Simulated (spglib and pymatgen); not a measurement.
```cif
data_Gd22In18Ni8
_chemical_formula_sum 'Gd22 In18 Ni8'
_space_group_name_H-M_alt 'Cmmm'
_space_group_IT_number 65
_space_group_name_Hall '-C 2 2'
_cell_length_a 14.82020
_cell_length_b 21.62563
_cell_length_c 3.66892
_cell_angle_alpha 90.000
_cell_angle_beta 90.000
_cell_angle_gamma 90.000
loop_
_atom_site_label
_atom_site_type_symbol
_atom_site_symmetry_multiplicity
_atom_site_Wyckoff_symbol
_atom_site_fract_x
_atom_site_fract_y
_atom_site_fract_z
_atom_site_occupancy
Gd1 Gd 8 p 0.24680 0.17100 0.00000 1
Gd2 Gd 4 i 0.00000 0.15730 0.00000 1
Gd3 Gd 4 i 0.00000 0.37420 0.00000 1
Gd4 Gd 4 g 0.31200 0.00000 0.00000 1
Gd5 Gd 2 a 0.00000 0.00000 0.00000 1
In1 In 8 q 0.10250 0.26440 0.50000 1
In2 In 8 q 0.14880 0.07080 0.50000 1
In3 In 2 c 0.00000 0.50000 0.50000 1
Ni1 Ni 8 q 0.34640 0.10290 0.50000 1
```

Q: Describe the stacking of atomic layers parallel to (001) and the surface mesh of an ideal cut.

A: Surface mesh 13.108 Å × 13.108 Å, angle 111.2°, area 160.25 Å². The stacking repeats (up to a lateral shift) every 3.669 Å. Layers (atoms within 0.1 Å grouped), per mesh:

```json
[
 {"layer": "1", "height (Å)": "0.00", "atoms": "Gd11", "gap to next (Å)": "1.83"},
 {"layer": "2", "height (Å)": "1.83", "atoms": "In9 Ni4", "gap to next (Å)": "1.83"}
]
```

The structure is the DFT-relaxed one (GGA, GGA+U or r2SCAN) of Materials Project entry mp-1192974. Worked out with spglib and pymatgen to 0.01 Å.
